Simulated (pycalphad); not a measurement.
# Phase fractions of Nb-28.32Ti (wt.%)

All values are pycalphad results on the COST 507 light-alloy database (1999) (1 atm), not direct measurements. These are 1990s assessments: newer ones move some temperatures and phases. Phase fractions are per mole of atoms. Kinetics are ignored, which matters at the lower temperatures.

```
T (°C)  LIQUID  BCC_A2  HCP_A3
------  ------  ------  ------
2127     1.000       -       -
2027     0.349   0.651       -
577          -   1.000       -
477          -   0.642   0.358
377          -   0.591   0.409
277          -   0.575   0.425
```

BCC_A2 is bcc; HCP_A3 is hcp.
